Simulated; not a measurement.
**Short convergence ladders for WSi2 (I4mm, 3 atoms in the cell)**

```xyz
3
Lattice="-1.6002 1.6002 3.9033 1.6002 -1.6002 3.9033 1.6002 1.6002 -3.9033" Properties=species:S:1:pos:R:3 pbc="T T T"
Si     0.0000     0.0000     5.2413
Si     0.0000     0.0000     2.6152
W      0.0000     0.0000     0.0000
```

Base method: PBE (plane waves, PAW).

Base settings: basis.ecutwfc = 420 eV; kpoints.mp_grid.grid = 12 12 12; hamiltonian.xc = pbe; hamiltonian.pseudopotentials = {kind: paw} (the program's default PAW files); scf.occupations.method = gaussian; scf.occupations.width = 0.1 eV.

The count of work is k-points × plane waves × bands × iterations; it is no time. Core times come from one kind of shared machine, to one figure; runs under 30 s give none.

**The cutoff for other potential files**

Level: DFT, PBE, plane waves, harder PAW files (source: dft).

In this ladder: hamiltonian.pseudopotentials = {kind: paw, source: dft}.

The second cell is the first with its lattice scaled by 0.98.

The mesh stays at the base's, so the ladder's end is converged at best in this setting alone.

The first pressure column holds the program's estimate of the finite-basis (Pulay) stress, which hides part of the cutoff error; the other is without it.

| basis.ecutwfc | free energy less the last step's (meV/atom) | energy of the compressed cell less the first (meV/atom) | pressure (GPa) | pressure without the Pulay estimate (GPa) | largest difference of a force vector from the last step's (eV/Å) | count of work / last | core time / last (rough) |
|---|---|---|---|---|---|---|---|
| 340 eV | 40428.18 | -63.37 | -42.43 | -2971.69 | 0.255 | 0.11 | – |
| 420 eV | 5070.59 | 55.35 | 5.57 | -431.08 | 0.019 | 0.12 | – |
| 530 eV | 275.54 | 65.38 | 5.54 | -27.77 | 0.001 | 0.20 | – |
| 645 eV | 5.65 | 67.12 | 5.69 | 4.51 | 0.000 | 0.28 | 0.4 |
| 760 eV | 0.47 | 67.11 | 5.70 | 5.69 | 0.000 | 0.35 | 0.4 |
| 910 eV | 0.26 | 67.11 | 5.70 | 5.70 | 0.000 | 0.46 | 0.5 |
| 1140 eV | 0.11 | 67.11 | 5.70 | 5.69 | 0.000 | 0.65 | 0.6 |
| 1520 eV | 0.00 | 67.11 | 5.70 | 5.69 | 0.000 | 1.0 | 1 |

Coarsest basis.ecutwfc that holds the free energy within 2 meV/atom of the last step, with all finer ones: 760 eV, at 0.35 of the last step's count of work and about 0.4 of the last step's time; the step before is off by 5.7 meV/atom.

Coarsest basis.ecutwfc that holds the energy of the compressed cell less the first within 1 meV/atom of the last step, with all finer ones: 645 eV, at 0.28 of the last step's count of work and about 0.4 of the last step's time; the step before is off by 1.7 meV/atom.

Coarsest basis.ecutwfc that holds the pressure without the Pulay estimate within 0.1 GPa of the last step, with all finer ones: 760 eV, at 0.35 of the last step's count of work and about 0.4 of the last step's time; the step before is off by 1.2 GPa.

The energy difference between the two cells stays within 1 meV/atom of the last step's from 645 eV on, the total only from 760 eV on: much of the error is common to both cells and cancels.

At the lowest cutoff the pressure without the Pulay estimate lies 2980 GPa under the last step's, the usual sign of Pulay stress in an incomplete plane-wave basis.

**The relaxed cell against the cutoff**

On WSi2 (I4/mmm, 3 atoms in the cell): atoms on their sites.

In this ladder: relax = cell and atoms.

The mesh stays at the base's, so the ladder's end is converged at best in this setting alone.

```csv
basis.ecutwfc,relaxed volume (Å³/atom),relaxation steps,core time / last (rough)
210 eV,13.561,15,0.5
250 eV,13.739,14,0.6
295 eV,13.697,9,0.5
355 eV,13.673,7,0.5
420 eV,13.670,5,0.5
505 eV,13.670,5,0.6
630 eV,13.670,5,0.7
840 eV,13.670,5,1
```

Coarsest basis.ecutwfc that holds the relaxed volume within 0.014 Å³/atom of the last step, with all finer ones: 355 eV; the step before is off by 0.027 Å³/atom.

At the lowest cutoff the cell relaxes to a volume 0.8 % smaller than at the highest. The program relaxes on a stress corrected for the finite basis.

On the base run: the starting cell has typed, rounded lattice constants, without a prior relaxation at this level. Its lattice was rescaled by up to half a per cent. One atom was moved a little off its site on purpose. Spin polarisation is off.

Keys are those of the program.
